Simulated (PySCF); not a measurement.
Gas-phase reaction: 2 AgBr ⇌ 2 Ag + Br2

Computed with PySCF (xtb for GFN2) and rigid-rotor harmonic-oscillator thermochemistry at 1 bar. † marks an energy on the PBE0/def2-TZVP geometry and frequencies; other levels use their own. MP2 freezes the core. Open shells (unrestricted): Ag (multiplicity 2); the rest are closed-shell singlets. GFN2 has no spin-polarisation term. Ag: scalar-relativistic def2 core potential, no spin-orbit coupling. Br: all electrons, no relativistic terms. MP2 isn't extrapolated to the basis-set limit; its ΔH°(298 K) is 377.5 kJ in def2-SVP and 357.4 kJ in def2-TZVPP. The harmonic model lacks anharmonicity and excited electronic states, which grow with temperature; levels with a mode under 35 cm⁻¹ are left out.

ΔH° and ΔS° at 298 K: BLYP/def2-TZVP† 303 kJ, 77 J/K; GFN2-xTB 604 kJ, 79 J/K; MP2/def2-SVP† 377 kJ, 77 J/K; MP2/def2-TZVPP† 357 kJ, 77 J/K; PBE/def2-SVP 332 kJ, 77 J/K; PBE0/def2-TZVP 335 kJ, 77 J/K.

Q: With the heat capacities included, give log10 K (1 bar) at 600, 800, 1000, 1200, 2500 K from BLYP/def2-TZVP†, GFN2-xTB, MP2/def2-SVP†, MP2/def2-TZVPP†, PBE/def2-SVP, PBE0/def2-TZVP.

A: 
```json
[
 {"T (K)": "600", "BLYP/def2-TZVP†": "-22.3", "GFN2-xTB": "-48.4", "MP2/def2-SVP†": "-28.8", "MP2/def2-TZVPP†": "-27.1", "PBE/def2-SVP": "-24.8", "PBE0/def2-TZVP": "-25.1"},
 {"T (K)": "800", "BLYP/def2-TZVP†": "-15.7", "GFN2-xTB": "-35.2", "MP2/def2-SVP†": "-20.6", "MP2/def2-TZVPP†": "-19.3", "PBE/def2-SVP": "-17.5", "PBE0/def2-TZVP": "-17.8"},
 {"T (K)": "1000", "BLYP/def2-TZVP†": "-11.7", "GFN2-xTB": "-27.3", "MP2/def2-SVP†": "-15.6", "MP2/def2-TZVPP†": "-14.6", "PBE/def2-SVP": "-13.2", "PBE0/def2-TZVP": "-13.4"},
 {"T (K)": "1200", "BLYP/def2-TZVP†": "-9.0", "GFN2-xTB": "-22.0", "MP2/def2-SVP†": "-12.3", "MP2/def2-TZVPP†": "-11.4", "PBE/def2-SVP": "-10.3", "PBE0/def2-TZVP": "-10.4"},
 {"T (K)": "2500", "BLYP/def2-TZVP†": "-2.1", "GFN2-xTB": "-8.2", "MP2/def2-SVP†": "-3.6", "MP2/def2-TZVPP†": "-3.2", "PBE/def2-SVP": "-2.6", "PBE0/def2-TZVP": "-2.7"}
]
```
